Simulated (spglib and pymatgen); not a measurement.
```cif
data_F12Li2Ni2Sr2
_chemical_formula_sum 'Li2 Sr2 Ni2 F12'
_space_group_name_H-M_alt 'P-31c'
_space_group_IT_number 163
_space_group_name_Hall '-P 3 2c'
_cell_length_a 5.22323
_cell_length_b 5.22323
_cell_length_c 10.47012
_cell_angle_alpha 90.000
_cell_angle_beta 90.000
_cell_angle_gamma 120.000
loop_
_atom_site_label
_atom_site_type_symbol
_atom_site_symmetry_multiplicity
_atom_site_Wyckoff_symbol
_atom_site_fract_x
_atom_site_fract_y
_atom_site_fract_z
_atom_site_occupancy
Li1 Li 2 c 0.33333 0.66667 0.25000 1
Sr1 Sr 2 b 0.00000 0.00000 0.00000 1
Ni1 Ni 2 d 0.66667 0.33333 0.25000 1
F1 F 12 i 0.37745 0.01987 0.14572 1
```

### Question
Compute the powder pattern for neutron radiation (λ = 1.5401 Å).

### Answer
Simulated powder pattern, neutron, λ = 1.5401 Å (kinematic, ideal powder, no thermal factors, coherent scattering alone; the 30 strongest lines at most, above 1 %, up to 2θ = 90°):

```csv
2θ (°),d (Å),I/Imax (%),hkl
16.92,5.235,11,(0002)
21.37,4.152,65,(1 0 -1 1)
26.00,3.423,43,(1 0 -1 2)
32.36,2.763,18,(1 0 -1 3)
38.48,2.337,100,(2 -1 -1 2)+(1 1 -2 2)
39.81,2.262,8.9,(2 0 -2 0)
40.77,2.211,8.3,(2 0 -2 1)
43.54,2.076,8.9,(2 0 -2 2)
47.87,1.898,13,(2 0 -2 3)
49.23,1.849,94,(1 1 -2 4)+(2 -1 -1 4)
54.31,1.687,13,(2 1 -3 1)+(3 -1 -2 1)
56.56,1.625,30,(2 1 -3 2)+(3 -1 -2 2)
60.15,1.537,12,(2 0 -2 5)
60.20,1.535,21,(2 1 -3 3)+(3 -1 -2 3)
61.42,1.508,60,(3 0 -3 0)
64.11,1.451,32,(2 -1 -1 6)+(1 1 -2 6)
67.75,1.382,17,(2 0 -2 6)
71.11,1.324,18,(3 -1 -2 5)+(2 1 -3 5)
72.08,1.309,8.9,(0008)
74.86,1.267,24,(2 2 -4 2)+(4 -2 -2 2)
76.37,1.246,19,(4 -1 -3 1)+(3 1 -4 1)
78.18,1.221,17,(3 -1 -2 6)+(2 1 -3 6)
78.27,1.220,29,(4 -1 -3 2)+(3 1 -4 2)
82.31,1.170,27,(2 -1 -1 8)+(1 1 -2 8)
82.45,1.168,37,(4 -2 -2 4)+(2 2 -4 4)
84.90,1.141,14,(3 0 -3 6)
85.79,1.131,13,(3 1 -4 4)+(4 -1 -3 4)
86.32,1.126,13,(3 -1 -2 7)+(2 1 -3 7)
86.46,1.124,15,(4 0 -4 1)
88.32,1.105,8.2,(4 0 -4 2)
```

Structure: Materials Project mp-559663, relaxed with DFT. By spglib and pymatgen, symprec 0.01 Å.
